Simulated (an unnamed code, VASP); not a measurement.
# Sr2C: VASP beside the unnamed code, part 2 of 3

One calculation is typed for both programs; each brings its own data sets. How far apart do they land? The cell is generated by rule, not measured, and may not be a known phase. The cell is taken from a series of runs on this material, whose earlier steps may have relaxed, scaled, displaced or heated it; both programs get it as it stands.

VASP 6.6.1 and the unnamed code.

So far: Set-up; VASP: relaxation of cell and atoms, PBE, pair 1.

### Step 3. The unnamed code: relaxation of cell and atoms, PBE, pair 1

Level of this step: the unnamed code beside VASP: Kohn-Sham DFT, plane waves, PBE (unnamed code).

The unnamed code runs on its default PAW (the set named soft_2) files.

The same cell, functional, mesh and smearing now go to the unnamed code, which takes its cutoff from its data sets.

The input, input.yaml:

```yaml
crystal:
  lattice:
    - [5.9912354486, 0.0, 0.0]
    - [0.0, 5.9912354486, 0.0]
    - [0.0, 0.0, 5.9912354486]
  atoms:
    - { symbol: C, position: [0.0, 0.0, 0.0] }
    - { symbol: C, position: [0.5, 0.5, 0.5] }
    - { symbol: Sr, position: [0.25, 0.25, 0.25] }
    - { symbol: Sr, position: [0.75, 0.75, 0.25] }
    - { symbol: Sr, position: [0.75, 0.25, 0.75] }
    - { symbol: Sr, position: [0.25, 0.75, 0.75] }
kpoints:
  mp_grid: { grid: [6, 6, 6] }
hamiltonian:
  xc: pbe
scf:
  occupations: { method: methfessel_paxton, width: 0.15 }
output:
  forces: true
  stress: true
  eigenvalues: true
relax:
  adjacent_minimum: "off"
  f_tol: 0.001
  max_steps: 60
  cell: { stress_tol: 0.01 }
```

Started as:

```bash
$ dft run input.yaml --threads 8 --pin off --max-ram 14336MiB --backend cpu --events-out ev --progress --plain --runs-dir out
```

Numbers of over 12 decimals in the logs are rounded to 6 here.

The program printed:

```text
Engine: dft, aarch64-unknown-linux-gnu
Pseudopotentials: kind: paw
Pseudopotential: C, paw, valence charge 4, recommended cutoff 420 eV (normal), C.paw
Pseudopotential: Sr, paw, valence charge 10, recommended cutoff 420 eV (normal), Sr.paw
Functional definition: PBE
  parameter kappa = 0.804
  parameter beta = 0.066725
  exchange = pbe_x(kappa = kappa, mu = beta*pi^2/3)
  correlation = pbe_c(beta = beta)
Crystal: 6 atoms, lattice volume = 215.055 Å³
Basis set: ecut = 420 eV, 4169 PW (Γ), exchange–correlation on 90×90×90 points (8 copies of the dense FFT grid, shifted against one another)
Bands: 30, of which v1, the nominal top of the filled ones, is band 24 counted from 1 (23 counted from 0)
Symmetry: 48 space group operations
Space group: Pn-3m (ITA 224), of the structure as read, at distance tolerance 6.0e-5 Å
k-points: 20 of 216
Non-local potential: C, projectors of the file, l = 0: 2, l = 1: 2, l = 2: 1
Non-local potential: Sr, projectors of the file, l = 0: 3, l = 1: 2, l = 2: 2
PAW form: soft (Blöchl's): semilocal exchange-correlation on the pseudo side does not see the compensation charge
PAW one-centre angular grid: C, 110 points (default); XC on 64 Gauss nodes
PAW one-centre angular grid: Sr, 110 points (default); XC on 64 Gauss nodes
Initial density: superposition of atomic densities (neutral atoms: chi_scale 0, normalization atom), corrected by the library's trained network
Initial wavefunctions: pseudopotential atomic-orbital guess
Functional: x = pbe(κ = 0.804, μ = 0.219515), c = pbe(β = 0.066725)
SCF iter   1: F=—  HF=-14673.558223 eV  |F-HF|=—  |Δ(HF+E_count)|=         —  Δρ=4.73e-3  dr2=1.40e-1  ethr=1.77e-3  ⟨swp⟩=10.3  Hψ=3621  notcnv=0
preconditioner: auto → Kerker (q_TF=auto, 2.125 Å⁻¹)  [metal: Δε(μ)=0.026 eV  Ē_g=3.913 eV  σ=0.150 eV  W_gap=0.15  n_scr=32 (ndim 8)  ℏωp=10.1 eV  f_vac=0.000  D(μ)=5.88/eV (n_scr^D=32)]
SCF iter   2: F=—  HF=-14673.543256 eV  |F-HF|=—  |Δ(HF+E_count)|=   1.50e-2  S|Δr|=    0.00e0  Δρ=1.60e-3  dr2=1.67e-2  ethr=2.91e-4  ⟨swp⟩=1.0  Hψ=760  notcnv=0
SCF iter   3: F=—  HF=-14673.542081 eV  |F-HF|=—  |Δ(HF+E_count)|=   1.18e-3  S|Δr|=    0.00e0  Δρ=5.44e-4  dr2=1.54e-3  ethr=3.47e-5  ⟨swp⟩=2.0  Hψ=671  notcnv=0
SCF iter   4: F=—  HF=-14673.542194 eV  |F-HF|=—  |Δ(HF+E_count)|=   1.13e-4  S|Δr|=    0.00e0  Δρ=2.38e-4  dr2=2.22e-4  ethr=3.21e-6  ⟨swp⟩=2.2  Hψ=806  notcnv=0
SCF iter   5: F=—  HF=-14673.542205 eV  |F-HF|=—  |Δ(HF+E_count)|=   1.09e-5  S|Δr|=    0.00e0  Δρ=4.15e-5  dr2=4.01e-6  ethr=4.63e-7  ⟨swp⟩=2.2  Hψ=800  notcnv=0
SCF iter   6: F=—  HF=-14673.542122 eV  |F-HF|=—  |Δ(HF+E_count)|=   8.27e-5  S|Δr|=    0.00e0  Δρ=8.85e-6  dr2=1.49e-7  ethr=8.35e-9  ⟨swp⟩=2.2  Hψ=1047  notcnv=0
SCF iter   7: F=-14673.542122 eV  HF=-14673.542122 eV  |F-HF|=6.23e-9  |Δ(HF+E_count)|=   1.09e-7  S|Δr|=    0.00e0  Δρ=2.85e-6  dr2=2.12e-8  ethr=2.08e-10  ⟨swp⟩=8.1  Hψ=2880  notcnv=0
SCF 1 converged in 7 iterations: F = -14673.542122 eV  dr2 = 2.12e-8
  greatest PAW one-centre occupation: 0.987 electrons in one spin orbital (limit 2), on the Sr atom at site 5 (counted from 0), in its partial waves of l = 0
relax step   1: F+E_penalty+E_count = -14673.54212240 eV  Δ(F+E_penalty+E_count) = +0.000e0 eV  max|allowed force component| = 1.927e-19 eV/Å  Δτ_max = 0.0000 Å  P = -0.003 GPa  Ω = 215.055 Å³  (7 SCF iters, dr2 threshold 1.00e-7 eV, accepted)
Initial density: handed on by an earlier stage of this run
Initial wavefunctions: pseudopotential atomic-orbital guess (no wavefunctions were taken with the density)
iter 1 solved again at ethr=7.94e-7 eV; its pass at ethr=3.10e-3 eV (dr2=3.81e-4 eV) is discarded
SCF iter   1: F=—  HF=-14673.542215 eV  |F-HF|=—  |Δ(HF+E_count)|=         —  Δρ=4.00e-6  dr2=4.16e-8  ethr=7.94e-7  ⟨swp⟩=4.3  Hψ=5608  notcnv=0
eigensolver tolerance schedule: the retry pair's looser diagonalisation over-reported the residual by 9157.15 of it (diagonalisation noise at an unbounded share of the residual, at the tolerance the schedule requests for it); recorded, not acted on — ethr = c·dr2/N_el stays at c = 1.0e-1
preconditioner: auto → Kerker (q_TF=auto, 2.125 Å⁻¹)  [metal: Δε(μ)=0.016 eV  Ē_g=3.853 eV  σ=0.150 eV  W_gap=0.09  n_scr=32 (ndim 8)  ℏωp=10.1 eV  f_vac=0.000  D(μ)=6.20/eV (n_scr^D=32)]
SCF iter   2: F=—  HF=-14673.542122 eV  |F-HF|=—  |Δ(HF+E_count)|=   9.26e-5  S|Δr|=    0.00e0  Δρ=1.31e-6  dr2=7.60e-9  ethr=8.67e-11  ⟨swp⟩=3.0  Hψ=1169  notcnv=0
SCF iter   3: F=—  HF=-14673.542122 eV  |F-HF|=—  |Δ(HF+E_count)|=   1.22e-9  S|Δr|=    0.00e0  Δρ=8.91e-7  dr2=3.40e-9  ethr=1.58e-11  ⟨swp⟩=1.0  Hψ=600  notcnv=0
SCF iter   4: F=—  HF=-14673.542122 eV  |F-HF|=—  |Δ(HF+E_count)|=   1.03e-9  S|Δr|=    0.00e0  Δρ=1.75e-7  dr2=6.07e-11  ethr=7.08e-12  ⟨swp⟩=2.5  Hψ=917  notcnv=0
SCF iter   5: F=—  HF=-14673.542122 eV  |F-HF|=—  |Δ(HF+E_count)|=  2.18e-11  S|Δr|=    0.00e0  Δρ=4.31e-8  dr2=8.27e-12  ethr=1.00e-12  ⟨swp⟩=1.0  Hψ=600  notcnv=0
SCF iter   6: F=-14673.542122 eV  HF=-14673.542122 eV  |F-HF|=5.46e-12  |Δ(HF+E_count)|=  1.82e-12  S|Δr|=    0.00e0  Δρ=1.62e-8  dr2=9.13e-13  ethr=1.00e-12  ⟨swp⟩=7.0  Hψ=3024  notcnv=0
SCF 2 converged in 6 iterations: F = -14673.542122 eV  dr2 = 9.13e-13
relax step   2: F+E_penalty+E_count = -14673.54212241 eV  Δ(F+E_penalty+E_count) = -8.145e-9 eV  max|allowed force component| = 2.168e-19 eV/Å  Δτ_max = 0.0000 Å  P = -0.003 GPa  Ω = 215.055 Å³  stress off target by 3.01e-3 GPa  SCF on the basis re-selected at this cell (its energy is not comparable with the rows above)  (6 SCF iters)
basis re-selected at this cell: Δ(F+E_penalty+E_count) = -8.145e-9 eV, ΔP = +0.000 GPa vs the last step (what re-selecting the basis moved, of the pressure what is left beyond the Pulay correction that the steps carried, after the strain that the cell walked since its last selection, with what the two solves' SCF thresholds leave and, on support functions, any second-order correction that the steps lacked; it is no m [...]
SCF converged after 6 iterations
Stability not checked: this state was not tested for a lower state beside it, because cold or Methfessel-Paxton smearing, or corrected tetrahedra, fill the levels in a way that the test cannot read (fill_not_monotonic; see scf.lower_state_search)
Free energy (F): -14673.542122 eV
Harris-Foulkes:  -14673.542122 eV  (|F-HF|=5.46e-12)
Internal energy: -14673.544829 eV  (E = F + TS)
E sigma→0 (E₀):  -14673.542799 eV
Entropy (-TS):   0.002706 eV (0.451 meV/atom)
Fermi energy:    5.274342 eV
--- Per-component energies (eV) ---
  E_band       = -492.210480
  E_kinetic    = 1139.055512
  E_local      = -3278.708879  (includes V_loc(G=0)·N_el)
  E_nonlocal   = 864.229965
  E_hartree    = 856.692728
  E_xc         = -782.223495
  E_vxc        = -757.564042  (∫ρ·V_xc dr)
  E_paw        = -10974.550976  (= ΣΔE_a)
  E_vpaw       = -172.608521  (= ΣTr[D̂ρ^β])
  E_aug_tail   = 0.000004  (compensation charges beyond the density's cutoff)
  E_ewald      = -2498.039687
  E_smearing   = 0.002706  (= −TS)
  E_closure    = 0.000000  (closes the sum)
  Σ components = -14673.542122   (vs F -14673.542122, Δ=0.00e0)
--- Forces (eV/Å), atoms counted from 1 ---
  atom   1  C      0.00000000     0.00000000     0.00000000
  atom   2  C      0.00000000     0.00000000     0.00000000
  atom   3  Sr     0.00000000    -0.00000000     0.00000000
  atom   4  Sr     0.00000000    -0.00000000    -0.00000000
  atom   5  Sr     0.00000000    -0.00000000     0.00000000
  atom   6  Sr     0.00000000    -0.00000000    -0.00000000
  max |Σ_I F_I| component: 4.34e-19 eV/Å
--- Stress (GPa, compression-positive) ---
       -0.003013      -0.000000       0.000000
        0.000000      -0.003013       0.000000
       -0.000000       0.000000      -0.003013
  P = ⅓ Tr σ = -0.0030 GPa (-0.030 kbar)
--- Band table (eV; the first three rows and the last of 20) ---
  k-point 0: bands = [... 20 lower, 3.6068, 3.6068, 5.7639, 5.7639, 5.7639, 6.2375, 6.2375, 6.7117, ... 2 higher]
  k-point 1: bands = [... 20 lower, 3.7188, 3.7188, 5.5182, 5.5182, 5.5679, 6.2730, 6.3974, 6.5436, ... 2 higher]
  k-point 2: bands = [... 20 lower, 4.0338, 4.0338, 5.0354, 5.0354, 5.3881, 5.8602, 6.3782, 6.7380, ... 2 higher]
  k-point 19: bands = [... 20 lower, 3.7012, 4.7986, 4.7986, 4.7986, 5.6495, 5.6495, 5.6495, 7.9783, ... 2 higher]
--- Relaxed structure (1 steps of the walk, 1 accepted, 1 SCFs on fresh bases) ---
  F+E_penalty+E_count = -14673.54212241 eV   max|allowed force component| = 2.168e-19 eV/Å   (the final SCF, on the basis selected at the relaxed cell)
  cell:  # Å, volume = 215.0548 Å³
    - [5.9912354486, 0.0, 0.0]
    - [0.0, 5.9912354486, 0.0]
    - [0.0, 0.0, 5.9912354486]
  atoms:
    - { symbol: C, position: [0.0, 0.0, 0.0] }
    - { symbol: C, position: [0.5, 0.5, 0.5] }
    - { symbol: Sr, position: [0.25, 0.25, 0.25] }
    - { symbol: Sr, position: [0.750000, 0.750000, 0.25] }
    - { symbol: Sr, position: [0.750000, 0.25, 0.750000] }
    - { symbol: Sr, position: [0.25, 0.750000, 0.750000] }
```

It took 2.6 s on 8 threads of Arm Neoverse V1, shared host.

### Step 4. Comparison

Known differences besides the potentials themselves: the cutoff is 420 eV in the unnamed code and 600 eV in VASP; the unnamed code adds a Pulay correction to the stress that steers its cell, VASP none. Total energies have different zeros and are not compared.

Compared:

| quantity | unnamed code | VASP | difference |
| --- | --- | --- | --- |
| volume (Å³) | 215.05 | 215.90 | -0.39 % |
| edge a after relaxation, in the typed setting (Å) | 5.991 | 5.999 | -0.13 % |

### Step 5. VASP: relaxation of cell and atoms, PBE, pair 2

The relaxed volume is the usual yardstick between codes: in a stiff, nearly cubic crystal its relative difference is about their pressure difference at one cell divided by the bulk modulus. Its start cell is another than that of the pair before, and may be another structure of the material.

The input, INCAR:

```
SYSTEM = Sr2C
PREC = Accurate
ENCUT = 600
EDIFF = 1E-07
NELM = 120
ISMEAR = 1
SIGMA = 0.15
LREAL = .FALSE.
ALGO = Normal
GGA = PE
NBANDS = 30
LORBIT = 11
LWAVE = .FALSE.
LCHARG = .FALSE.
ISIF = 3
IBRION = 2
NSW = 80
EDIFFG = -0.005
LASPH = .TRUE.
GGA_COMPAT = .FALSE.
NELMIN = 4
KPAR = 2
```

The input, POSCAR:

```
Sr2C
1.0
    6.4805460000      0.0000000000      0.0000000000
    0.0000000000      3.5178890000      3.5139350000
    0.0000000000     -3.5178890000      3.5139350000
C Sr
2 4
Direct
    0.8065431524      0.3263758435      0.8263757014
    0.1934568476      0.8263757014      0.3263758435
    0.4165733875      0.3054090357      0.8054088935
    0.0000000000      0.8223853031      0.8223853031
    0.5834264582      0.8054088935      0.3054090357
    0.0000000000      0.3223853031      0.3223853031
```

The input, KPOINTS:

```
Automatic mesh
0
Gamma
6 6 6
0 0 0
```

The projector-augmented-wave data sets are C and Sr_sv (PBE family, release 64).

Started as:

```bash
$ mpirun -np 2 vasp_std
```

The program printed:

```text
[... set-up lines as in an earlier step ...]
 entering main loop
       N       E                     dE             d eps       ncg     rms          rms(c)
DAV:   1     0.318635218554E+03    0.31864E+03   -0.25104E+04  3120   0.161E+03
DAV:   2     0.375985419386E+01   -0.31488E+03   -0.30229E+03  3542   0.341E+02
DAV:   3    -0.271393562136E+02   -0.30899E+02   -0.30520E+02  4984   0.801E+01
DAV:   4    -0.283602537351E+02   -0.12209E+01   -0.12165E+01  4490   0.165E+01
[...]
DAV:  15    -0.212795891931E+02    0.18388E-06   -0.59295E-07  3496   0.335E-03    0.200E-03
DAV:  16    -0.212795889725E+02    0.22061E-06   -0.95568E-08  2512   0.166E-03    0.846E-04
DAV:  17    -0.212795889301E+02    0.42383E-07   -0.37286E-08  2490   0.820E-04
   1 F= -.21279589E+02 E0= -.21280297E+02  d E =-.212796E+02
[...]
2 F= -.21279965E+02 E0= -.21280682E+02  d E =-.375993E-03
[...]
3 F= -.21279965E+02 E0= -.21280682E+02  d E =-.376486E-03
[...]
4 F= -.21279972E+02 E0= -.21280691E+02  d E =-.656871E-05
 trial-energy change:   -0.000007  1 .order   -0.000007   -0.000010   -0.000004
 step:   1.6389(harm=  1.6389)  dis= 0.00050  next Energy=   -21.279974 (dE=-0.819E-05)
 reached required accuracy - stopping structural energy minimisation
```

Hardware: 2 MPI ranks of Intel Xeon Platinum 8375C at 2.90GHz (Ice Lake), shared host.

OUTCAR, selected parts (step 5):

```text
  Total       -0.0051982      0.0050946      0.0055601      0.0000000      0.0000000      0.0000000
  in kB       -0.0517594      0.0507282      0.0553627      0.0000000      0.0000000      0.0000000
  external PRESSURE =       0.0181105 kB  Pullay stress =       0.0000000 kB

 POSITION                                       TOTAL-FORCE (eV/Angst)
 -----------------------------------------------------------------------------------
      5.23591     -1.76119      4.05596         0.001432     -0.000000     -0.000135
      1.25559      1.76119      4.05596        -0.001432     -0.000000     -0.000135
      2.70349     -1.76119      3.90844         0.003770      0.000000      0.000125
      0.00000      0.00000      5.78728        -0.000000     -0.000000      0.000010
      3.78800      1.76119      3.90844        -0.003770     -0.000000      0.000125
      0.00000      0.00000      2.26873        -0.000000     -0.000000      0.000010
 -----------------------------------------------------------------------------------
    total drift:                                0.000982      0.001746     -0.000017

  FREE ENERGIE OF THE ION-ELECTRON SYSTEM (eV)
  ---------------------------------------------------
  free  energy   TOTEN  =       -21.2799719849 eV

  energy  without entropy=      -21.2821302539  energy(sigma->0) =      -21.28069141

[... 1 part as in an earlier step ...]

[... 3 further parts left out ...]
[key lines of the parts left out:]
E-fermi :   2.5788
```

### Step 6. The unnamed code: relaxation of cell and atoms, PBE, pair 2

The same cell, functional, mesh and smearing now go to the unnamed code, which takes its cutoff from its data sets.

The cell is taken from a series of runs on this material, whose earlier steps may have relaxed, scaled, displaced or heated it; both programs get it as it stands.

input.yaml, the sections that differ from step 3:

```yaml
crystal:
  lattice:
    - [6.4805458289, 0.0, 0.0]
    - [0.0, 3.5178885125, 3.5139354341]
    - [0.0, -3.5178885125, 3.5139354341]
  atoms:
    - { symbol: C, position: [0.8065431975, 0.3263757213, 0.8263757213] }
    - { symbol: C, position: [0.1934568025, 0.8263757213, 0.3263757213] }
    - { symbol: Sr, position: [0.4165734643, 0.3054089016, 0.8054089016] }
    - { symbol: Sr, position: [0.0, 0.8223852171, 0.8223852171] }
    - { symbol: Sr, position: [0.5834265357, 0.8054089016, 0.3054089016] }
    - { symbol: Sr, position: [0.0, 0.3223852171, 0.3223852171] }
# kpoints, hamiltonian, scf, output, relax: as in step 3
```

Started as:

```bash
$ dft run input.yaml --threads 8 --pin off --max-ram 14336MiB --backend cpu --events-out ev --progress --plain --runs-dir out
```

The program printed:

```text
[...]
Crystal: 6 atoms, lattice volume = 160.220 Å³
Basis set: ecut = 420 eV, 3153 PW (Γ), exchange–correlation on 90×72×72 points (8 copies of the dense FFT grid, shifted against one another)
Bands: 30, of which v1, the nominal top of the filled ones, is band 24 counted from 1 (23 counted from 0)
Symmetry: 4 space group operations
[...]
k-points: 52 of 216 (time reversal used)
[...]
- [0.0, 3.5178885125, 3.5139354341]
    - [0.0, -3.5178885125, 3.5139354341]
  atoms:
    - { symbol: C, position: [0.806543, 0.3263757213, 0.8263757213] }
    - { symbol: C, position: [0.193457, 0.8263757213, 0.3263757213] }
    - { symbol: Sr, position: [0.4165734643, 0.305409, 0.805409] }
    - { symbol: Sr, position: [0.0, 0.8223852171, 0.8223852171] }
    - { symbol: Sr, position: [0.5834265357, 0.805409, 0.305409] }
    - { symbol: Sr, position: [0.0, 0.3223852171, 0.3223852171] }
[key lines of the parts left out:]
SCF converged after 8 iterations
Free energy (F): -14675.074292 eV
Fermi energy:    7.628522 eV
P = ⅓ Tr σ = -0.0010 GPa (-0.010 kbar)
```

Wall time 9.3 s (8 threads of Arm Neoverse V1, shared host).

### Step 7. Differences

Compared:

| quantity | unnamed code | VASP | difference |
| --- | --- | --- | --- |
| volume (Å³) | 160.22 | 160.91 | -0.43 % |
| edge a after relaxation, in the typed setting (Å) | 6.481 | 6.492 | -0.17 % |
| edge b after relaxation, in the typed setting (Å) | 4.972 | 4.979 | -0.13 % |

(Continued in part 3 of 3.)

[Lines on the potential files, build, host, timing and source positions are cut from VASP's logs without a mark.]

[Logs are printed without paths, hosts, clocks, repeated set-up lines and the standing remarks that a program may print on its own settings, such as how far it seeks lower states.]

[Hosts, paths, dates, database ids (printed as entryN), source tags and the programs' standing remarks are cut or masked in the printed files.]

[VASP runs that did not converge can be left out without a line of their own.]
